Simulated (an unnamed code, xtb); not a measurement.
Zero-point energy: GFN2-xTB against PBE0 for 12 period-4 main-group species (kcal/mol; each level at its own relaxed geometries; xtb for GFN2-xTB; the unnamed code for the rest; where no basis is named, def2-TZVP; DFT functionals carry a dispersion term only where D3 is named).

```csv
species,quantity,GFN2-xTB,PBE,PBE0,GFN2-xTB − PBE0
"Ge(Me)3Cl (SMILES [CH3][Ge]([CH3])([CH3])[Cl]), singlet",harmonic zero-point energy,68.02,67.82,69.81,-1.79
"GaF3, singlet",harmonic zero-point energy,2.54,3.71,3.93,-1.39
"GaFCl2, singlet",harmonic zero-point energy,2.22,2.79,2.94,-0.72
"[Ga(Me)2(NH3)]+, singlet",harmonic zero-point energy,64.62,67.48,69.49,-4.88
"digermane (SMILES [GeH3][GeH3]), singlet",harmonic zero-point energy,27.18,27.96,28.95,-1.78
"GeF2(OH)2, singlet",harmonic zero-point energy,17.80,19.48,20.35,-2.55
"GeH2Si2, [SiH]1=[Ge]=[SiH]1 (C2v), singlet",harmonic zero-point energy,9.65,10.15,10.66,-1.00
"[F3Ge]+, singlet",harmonic zero-point energy,2.84,4.32,4.63,-1.79
"[Br3Ge]+, singlet",harmonic zero-point energy,1.46,1.85,1.96,-0.50
"GeCl3(OH), singlet",harmonic zero-point energy,9.90,10.78,11.28,-1.39
"Ge(Me)4 (SMILES [CH3][Ge]([CH3])([CH3])[CH3]), singlet",harmonic zero-point energy,90.08,89.04,91.60,-1.52
"[Ge3H7]+, singlet",harmonic zero-point energy,29.95,32.37,33.71,-3.76
```

Over these rows GFN2-xTB lies above PBE0 in 0 and below it in 12. Mean signed difference -1.92 kcal/mol (median -1.65), mean absolute 1.92 kcal/mol. Range: -4.88 ([Ga(Me)2(NH3)]+, singlet) to -0.50 ([Br3Ge]+, singlet); the mean absolute value is 6.6 % of the mean PBE0 value.

PBE0 is itself an approximate functional, so these are differences between two approximations. How the rows were picked: each rests on the lowest structure that PBE0 found for a species, here main-group singlets alone, and only if it has the bonds drawn (isomer and cluster sets apart). 36 such values of this class stand on points that pass the checks (modes over 15 cm⁻¹, clear bonding, no singlet with degenerate open orbitals and, where defined, T1 under 0.022 for singlets or 0.03 for open shells and <S²> within 0.1 of the pure value); species with a large T1 in CCSD(T) are not taken. For 31 of them GFN2-xTB reaches like points (same bonds, angles within 12°, torsions within 30°, angle sums at three-coordinate atoms within 8°) that pass too; the other 5 are left out, so the spread may be understated. These 12, one a species, are a random draw from those not tabulated elsewhere. Differences are taken before rounding.
